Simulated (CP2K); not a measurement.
Band structure of Tl₃Si (P1, 4 atoms in the cell).

```
CELL_PARAMETERS angstrom
      4.78374     0.00000     0.00000
      0.00000     4.78374     0.00000
      0.00000     0.00000     4.78374
ATOMIC_POSITIONS crystal
  Tl 0.98724 0.51216 0.50545
  Tl 0.48297 0.99737 0.49068
  Tl 0.52056 0.50302 0.01453
  Si 0.00922 0.98745 0.98934
```

Computed with PBEsol, GPW, DZVP-MOLOPT-SR-GTH basis, GTH-PBE potentials (GTH_POTENTIALS) (CP2K).

Settings: CUTOFF = 500 Ry; REL_CUTOFF = 40 Ry; SMEAR/METHOD = FERMI_DIRAC; ELECTRONIC_TEMPERATURE = 1160.45 K; KPOINTS/SCHEME = MONKHORST-PACK 5 5 5; XC_FUNCTIONAL = PBE:PBESOL; Tl/BASIS_SET = DZVP-MOLOPT-SR-GTH; Tl/POTENTIAL = GTH-PBE-q13; Si/BASIS_SET = DZVP-MOLOPT-SR-GTH; Si/POTENTIAL = GTH-PBE-q4; METHOD = GPW; EPS_DEFAULT = 1e-10; EXTRAPOLATION = USE_GUESS; NGRIDS = 5.

The starting cell comes from a database of computed structures (which also holds hypothetical and non-ambient phases and stackings), without a prior relaxation at this level. Its atoms were displaced at random from the sites of space group no. 221. Spin-orbit coupling is off. Values carry the incompleteness of an atom-centred basis. The potentials were made for another functional than the one used.

Levels in eV from the Fermi level, bands 19 to 24:
| point | 19 | 20 | 21 | 22 | 23 | 24 |
|---|---|---|---|---|---|---|
| Γ | -3.38 | -2.19 | -2.16 | -2.08 | 2.73 | 2.75 |
| X | -3.07 | -0.55 | -0.52 | 0.22 | 0.28 | 1.22 |
| M | -6.12 | 0.26 | 0.51 | 0.57 | 0.67 | 1.31 |
| R | -5.24 | -3.25 | -3.23 | -3.20 | -3.02 | 5.57 |

Bands cross the Fermi level along this path, so the cell is metallic at this level.

Higher empty bands are left out: an atom-centred basis made for the valence describes them poorly.
